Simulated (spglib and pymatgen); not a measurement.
EuVO4: one structure

```
CELL_PARAMETERS angstrom
     -3.64744     3.64744     3.20094
      3.64744    -3.64744     3.20094
      3.64744     3.64744    -3.20094
ATOMIC_POSITIONS crystal
  Eu 0.25000 0.75000 0.50000
  Eu 0.50000 0.50000 0.00000
  V  0.00000 0.00000 0.00000
  V  0.75000 0.25000 0.50000
  O  0.57929 0.26081 0.68152
  O  0.01081 0.82929 0.18152
  O  0.57929 0.89777 0.31848
  O  0.64777 0.82929 0.81848
  O  0.17071 0.35223 0.18152
  O  0.73919 0.42071 0.31848
  O  0.17071 0.98919 0.81848
  O  0.10223 0.42071 0.68152
```

**Question.** Compute the reciprocal basis b1, b2, b3 (a_i·b_j = 2π δ_ij).

**Answer.** rows in 1/Å:
```
0.0000  0.8613  0.9815
0.8613  0.0000  0.9815
0.8613  0.8613  0.0000
```

Zone volume 1.456 Å⁻³.

**Question.** Reduce the Γ-centred 9×9×9 Monkhorst–Pack mesh by symmetry and time reversal: how many points are left?

**Answer.** 75 of 729.

Coordinates from mp-22796 of the Materials Project (computed, not measured). (spglib and pymatgen; tolerance 0.01 Å.)
